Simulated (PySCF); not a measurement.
Gas-phase reaction: GeF2 + 2 S → GeS + SF2

Energies from PySCF, thermal terms from the rigid-rotor harmonic-oscillator model, ideal gas at 1 bar. † marks an energy on the PBE0/def2-TZVP geometry and frequencies; other levels use their own. 6-31G* has spherical d functions here. Open shells (unrestricted): S (multiplicity 3); the rest are closed-shell singlets. Spin-orbit splitting is ignored; it lowers the true energy and changes the entropy of S. Ge: all electrons, no relativistic terms.

ωB97X-V/def2-TZVP† gives ΔH°(298 K) = -209 kJ.

What do HF/6-31G*, HF/def2-TZVP†, PBE0/def2-QZVP† give?

HF/6-31G*: 107 kJ; HF/def2-TZVP†: 74 kJ; PBE0/def2-QZVP†: -217 kJ. For scale, ΔH°(298 K) is -209 kJ at this level, -222 kJ at ωB97M-V/def2-TZVP†, and runs from -365 to 107 kJ over the 20 levels computed.
